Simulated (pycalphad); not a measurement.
## Effect of Fe content in Al-Fe

Computed with pycalphad from the COST 507 light-alloy database (1999), at 1 atm. These are 1990s assessments: newer ones move some temperatures and phases. Amounts are mole fractions of atoms.

Question: One of these alloys has its liquidus at 1418 K, its solidus at 927 K, and holds AL13FE4 0.90, fcc 0.10 at 625 K. Which?
A) Al-7.08Fe (at.%)
B) Al-5.31Fe (at.%)
C) Al-3.54Fe (at.%)
D) Al-10.62Fe (at.%)
E) Al-1.77Fe (at.%)
F) Al-21.24Fe (at.%)

Answer: F, Al-21.24Fe (at.%). The others: Al-1.77Fe (at.%), liquidus 1005, solidus 927; Al-3.54Fe (at.%), liquidus 1103, solidus 927; Al-5.31Fe (at.%), liquidus 1173, solidus 927; Al-7.08Fe (at.%), liquidus 1227, solidus 927; Al-10.62Fe (at.%), liquidus 1307, solidus 927

Database names, with the compositions (at.%) that they take in these runs: AL13FE4: Al 75 Fe 24.
